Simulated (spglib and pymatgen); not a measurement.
TlSbTe$_{2}$: a form to analyse

```
CELL_PARAMETERS angstrom
      2.23261     1.28900     7.90943
     -2.23261     1.28900     7.90943
      0.00000    -2.57800     7.90943
ATOMIC_POSITIONS crystal
  Tl 0.00000 0.00000 0.00000
  Sb 0.50000 0.50000 0.50000
  Te 0.23919 0.23919 0.23919
  Te 0.76081 0.76081 0.76081
```

**Question.** Compute the reciprocal basis b1, b2, b3 (a_i·b_j = 2π δ_ij).

**Answer.** rows in 1/Å:
```
 1.4071   0.8124   0.2648
-1.4071   0.8124   0.2648
 0.0000  -1.6248   0.2648
```

Zone volume 1.816 Å⁻³.

**Question.** How many irreducible k-points remain of a Γ-centred 6×6×6 mesh, with time reversal?

**Answer.** 32 of 216.

**Question.** Which high-symmetry points and path would a band plot use?

**Answer.** Several could match; the one computed here: the path of Hinuma et al. (seekpath, lattice type hR1): Γ–T, T–H_2, H_0–L, L–Γ, Γ–S_0, S_2–F, F–Γ.

```
point      k1       k2      k3
-----  ------  -------  ------
Γ      0.0000   0.0000  0.0000
T      0.5000   0.5000  0.5000
H_2    0.8156   0.1844  0.5000
H_0    0.5000  -0.1844  0.1844
L      0.5000   0.0000  0.0000
S_0    0.3422  -0.3422  0.0000
S_2    0.6578   0.0000  0.3422
F      0.5000   0.0000  0.5000
```

Coordinates from mp-4573 of the Materials Project (computed, not measured). By spglib and pymatgen, symprec 0.01 Å.
